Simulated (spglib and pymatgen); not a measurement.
```
NaIn(GeO3)2
1.0
    5.13356    -4.57247     0.00000
    5.13356     4.57247     0.00000
   -1.67061     0.00000     5.36587
Na In Ge O
2 2 4 12
Cartesian
  4.71591  -1.79844   1.34147
  3.88060   1.79844   4.02440
  4.71591   3.65742   1.34147
  3.88060  -3.65742   4.02440
  2.57880   0.83329   1.32698
  6.01771  -0.83329   4.03889
  6.85302   0.83329   1.35596
  1.74349  -0.83329   4.00991
  3.10716   2.39844   1.80443
  5.48935  -2.39844   3.56143
  6.32466   2.39844   0.87850
  2.27186  -2.39844   4.48737
  0.91378   0.76497   0.77231
  7.68274  -0.76497   4.59356
  8.51804   0.76497   1.91062
  0.07847  -0.76497   3.45524
  3.66999   0.18171   0.08870
  4.92653  -0.18171   5.27717
  5.76183   0.18171   2.59424
  2.83468  -0.18171   2.77163
```

Q: Compute the reciprocal basis b1, b2, b3 (a_i·b_j = 2π δ_ij).

A: rows in 1/Å:
```
 0.6120  -0.6871   0.1905
 0.6120   0.6871   0.1905
 0.0000   0.0000   1.1710
```

Zone volume 0.9847 Å⁻³.

Q: How many irreducible k-points remain of a Γ-centred 4×4×4 mesh, with time reversal?

A: 24 of 64.

Coordinates from mp-1105143 of the Materials Project (computed, not measured). By spglib and pymatgen, symprec 0.01 Å.
